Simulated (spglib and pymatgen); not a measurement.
**Zr3Si2 in P4/mbm**

Space group P4/mbm (No. 127); a = 7.103 Å, b = 7.103 Å, c = 3.714 Å, α = 90.00°, β = 90.00°, γ = 90.00°

```json
[
 {"atom": "Zr", "site": "4h", "symmetry": "m.2m", "x": "0.3259", "y": "0.1741", "z": "0.5000"},
 {"atom": "Zr", "site": "2a", "symmetry": "4/m..", "x": "0.0000", "y": "0.0000", "z": "0.0000"},
 {"atom": "Si", "site": "4g", "symmetry": "m.2m", "x": "0.1219", "y": "0.3781", "z": "0.0000"}
]
```

All Zr atoms are moved by 0.15 Å along [110], the rest is kept.

Q: Which space group has the crystal after this change?

A: Orthorhombic, point group mm2 (order 4, from 16), Pearson symbol oS20. Geometry alone; nothing is said of energy. Sites in one of the equivalent settings:

Space group Amm2 (No. 38); a = 3.7137 Å, b = 10.0448 Å, c = 10.0448 Å, α = 90.00°, β = 90.00°, γ = 90.00°

```tsv
atom	site	symmetry	x	y	z
Zr	2b	mm2	0.5000	0.5000	0.1890
Zr	2b	mm2	0.5000	0.5000	0.8409
Zr	4e	m..	0.5000	0.1741	0.0149
Zr	4d	m..	0.0000	0.2500	0.2649
Si	2a	mm2	0.0000	0.0000	0.1219
Si	2a	mm2	0.0000	0.0000	0.8782
Si	4d	m..	0.0000	0.3782	0.0000
```

Structure: Materials Project mp-1207024, relaxed with DFT. Analysis: spglib and pymatgen, 0.01 Å.
